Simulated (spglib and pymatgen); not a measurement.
## Dy12(ReC3)5 in P-62m

Space group P-62m (No. 189); a = b = 10.737 Å, c = 5.104 Å, α = β = 90.00°, γ = 120.00°

```json
[
 {"atom": "Dy", "site": "6j", "symmetry": "m..", "x": "0.2701", "y": "0.4558", "z": "0.0000"},
 {"atom": "Dy", "site": "3g", "symmetry": "m2m", "x": "0.5737", "y": "0.5737", "z": "0.5000"},
 {"atom": "Dy", "site": "3g", "symmetry": "m2m", "x": "0.2053", "y": "0.2053", "z": "0.5000"},
 {"atom": "Re", "site": "3f", "symmetry": "m2m", "x": "0.0000", "y": "0.1517", "z": "0.0000"},
 {"atom": "Re", "site": "2d", "symmetry": "-6..", "x": "0.3333", "y": "0.6667", "z": "0.5000"},
 {"atom": "C", "site": "6k", "symmetry": "m..", "x": "0.2782", "y": "0.4677", "z": "0.5000"},
 {"atom": "C", "site": "3f", "symmetry": "m2m", "x": "0.0000", "y": "0.3330", "z": "0.0000"},
 {"atom": "C", "site": "3f", "symmetry": "m2m", "x": "0.0000", "y": "0.4593", "z": "0.0000"},
 {"atom": "C", "site": "3f", "symmetry": "m2m", "x": "0.2157", "y": "0.2157", "z": "0.0000"}
]
```

Task: Do the factor-group analysis of the Γ-point phonons.

Result: Point group -6m2, 32 atoms in the primitive cell, 96 modes. Γ = 10A1' + 10A2' + 22E' + 3A1'' + 9A2'' + 10E''. Acoustic: E' + A2''. IR active: 21E' + 8A2''. Raman active: 10A1' + 21E' + 10E''. Silent: 10A2' + 3A1''. (Labels as in phonopy's character tables, standard setting.)

Structure: Materials Project mp-1196965, relaxed with DFT. (spglib and pymatgen; tolerance 0.01 Å.)
